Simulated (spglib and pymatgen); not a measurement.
# AlZnH4O2F5: one structure

Space group Imma (No. 74); a = 7.286 Å, b = 10.607 Å, c = 6.494 Å, α = 90.00°, β = 90.00°, γ = 90.00°

```
atom  site  symmetry       x       y       z
----  ----  --------  ------  ------  ------
Al      4c     .2/m.  0.2500  0.2500  0.2500
Zn      4b     2/m..  0.0000  0.0000  0.5000
H      16j         1  0.1084  0.5904  0.1247
O       8h       m..  0.0000  0.5696  0.2085
F      16j         1  0.2833  0.1283  0.0555
F       4e       mm2  0.0000  0.2500  0.1921
```

Primitive lattice vectors (Å):
```
-3.6432   5.3036   3.2472
 3.6432  -5.3036   3.2472
 3.6432   5.3036  -3.2472
```

**Question.** Compute the reciprocal basis b1, b2, b3 (a_i·b_j = 2π δ_ij).

**Answer.** rows in 1/Å:
```
0.0000  0.5923  0.9675
0.8623  0.0000  0.9675
0.8623  0.5923  0.0000
```

Zone volume 0.9884 Å⁻³.

**Question.** Reduce the Γ-centred 7×7×7 Monkhorst–Pack mesh by symmetry and time reversal: how many points are left?

**Answer.** 64 of 343.

Coordinates from mp-23768 of the Materials Project (computed, not measured). (spglib and pymatgen; tolerance 0.01 Å.)
